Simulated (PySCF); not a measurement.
# Computed properties of Au(CNMe) (C2H3AuN), SMILES [N+](C)#[C-]->[Au+], charge +1, multiplicity 1

Au(CNMe) (C₂H₃AuN), SMILES [Au+]<-[C-]#[N+]C, charge +1, multiplicity 1. Geometry: r2SCAN-D4/def2-SVP. The spin state was assumed, not searched. The isomer is the one that the SMILES or the coordinates give; other isomers of the formula were not compared. The def2 effective core potentials stand for the cores of Au; spin–orbit coupling is left out. One conformer was computed; it need not be the lowest. All values are computed for the isolated molecule unless a solvent is named; none is compared with measurement here.

**Structure.** The optimised structure has C3v symmetry. All 15 harmonic modes at r2SCAN-D4/def2-SVP (PySCF) are real, so it is a minimum. With heavy atoms numbered as in [Au+:1]<-[C-:4]#[N+:3][CH3:2], the shortest bond between them is N3–C4 at 1.159 Å and the longest Au1–C4 at 1.905 Å.

**Vibrations.** The strongest infrared lines (harmonic, unscaled, degenerate partners summed) lie at 2387 cm⁻¹ (110 km/mol, C 51 %, N 49 %), 1436 cm⁻¹ (52 km/mol, H 98 %), 3179 cm⁻¹ (21 km/mol, H 90 %, C 10 %). The softest mode is at 155 cm⁻¹ and the zero-point energy is 29.7 kcal/mol.

**Electronic structure.** ωB97X/def2-TZVPD (PySCF) places the frontier levels at -16.29 and -5.77 eV, a gap of 10.52 eV and a mean polarisability of 50.0 bohr³. PBE/def2-TZVPD (PySCF) at the same geometry gives -12.67 and -9.19 eV, so its gap is 7.04 eV narrower. An orbital gap is neither the optical nor the fundamental gap.

**Excitations.** TDDFT-PBE0/def2-SVPD (PySCF) has S1 at 4.22 eV (294 nm, f = 0.034, weak); the most intense of the 10 singlets computed lies at 6.49 eV (f = 0.11). Strengths of degenerate partners are summed. T1 (TDA) is at 3.37 eV. TDDFT-PBE/def2-SVPD (PySCF) puts S1 at 4.03 eV. No vertical singlet excitation falls in the visible range (under 3.1 eV).
